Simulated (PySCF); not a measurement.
Gas-phase reaction: 2 AlCl₂OH + 2 H₂ ⇌ 2 AlH₃ + 4 Cl + O₂

Method: PySCF energies plus ideal-gas RRHO corrections (1 bar). † marks an energy on the PBE0/def2-TZVP geometry and frequencies. CCSD(T) freezes the core. Open shells (unrestricted): Cl (multiplicity 2, electronic degeneracy 6), O₂ (multiplicity 3); the rest are closed-shell singlets. Spin-orbit splitting is ignored; it lowers the true energy and changes the entropy of Cl. AlCl₂OH, AlH₃: computed as isolated molecules; such fragments, hydroxides, amides, oligomers or adducts are transient or little studied in the gas. CCSD(T) isn't extrapolated to the basis-set limit; its ΔH°(298 K) is 1988.2 kJ in def2-SVP and 2130.4 kJ in def2-TZVPP. The harmonic model lacks anharmonicity and excited electronic states, which grow with temperature; levels with a mode under 35 cm⁻¹ are left out.

```
level               ΔE electronic, kJ  ΔH°(298 K), kJ  ΔS°(298 K), J/K  ΔG°(1800 K), kJ
------------------  -----------------  --------------  ---------------  ---------------
BLYP/def2-TZVP†                  2064            2032              386             1359
CCSD(T)/def2-SVP†                2020            1988              386             1315
HF/def2-TZVP†                    1795            1763              386             1090
LDA/def2-TZVP†                   2382            2350              386             1676
ωB97M-V/def2-TZVP†               2201            2169              386             1495
ωB97X-V/def2-TZVP†               2155            2123              386             1449
```
ΔH° is lowest at HF/def2-TZVP† and highest at LDA/def2-TZVP†. No reference value is set beside these.
